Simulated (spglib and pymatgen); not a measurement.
An unreduced description of a crystal follows.

```cif
data_Ga8Ti4
_chemical_formula_sum 'Ga8 Ti4'
_space_group_name_H-M_alt 'P 1'
_space_group_IT_number 1
_cell_length_a 24.25883
_cell_length_b 12.43947
_cell_length_c 3.90321
_cell_angle_alpha 80.974
_cell_angle_beta 90.000
_cell_angle_gamma 12.819
loop_
_space_group_symop_operation_xyz
  'x, y, z'
loop_
_atom_site_label
_atom_site_type_symbol
_atom_site_fract_x
_atom_site_fract_y
_atom_site_fract_z
_atom_site_occupancy
Ga1 Ga 0.49348 0.01334 0.69603 1
Ga2 Ga 0.83155 0.01334 0.69603 1
Ga3 Ga 0.33257 0.01334 0.69603 1
Ga4 Ga 0.74348 0.01334 0.19603 1
Ga5 Ga 0.58257 0.01334 0.19603 1
Ga6 Ga 0.67064 0.01334 0.69603 1
Ga7 Ga 0.08155 0.01334 0.19603 1
Ga8 Ga 0.92064 0.01334 0.19603 1
Ti1 Ti 0.15818 0.01334 0.69603 1
Ti2 Ti 0.25594 0.01334 0.19603 1
Ti3 Ti 0.40818 0.01334 0.19603 1
Ti4 Ti 0.00594 0.01334 0.69603 1
```

What is the symmetry of this crystal? Give space group, standard cell and sites.

Tetragonal, point group 4/mmm, Pearson symbol tI24; the primitive cell holds 12 atoms. Sites, in one of the equivalent choices of origin:

Space group I4₁/amd, origin choice 1 (No. 141); a = 3.903 Å, b = 3.903 Å, c = 24.259 Å, α = 90.00°, β = 90.00°, γ = 90.00°

```tsv
atom	site	symmetry	x	y	z
Ti	8e	2mm.	0.0000	0.0000	0.4239
Ga	8e	2mm.	0.0000	0.0000	0.0886
Ga	8e	2mm.	0.0000	0.0000	0.2495
```

The structure is the DFT-relaxed one (GGA, GGA+U or r2SCAN) of Materials Project entry mp-571342. Worked out with spglib and pymatgen to 0.01 Å.
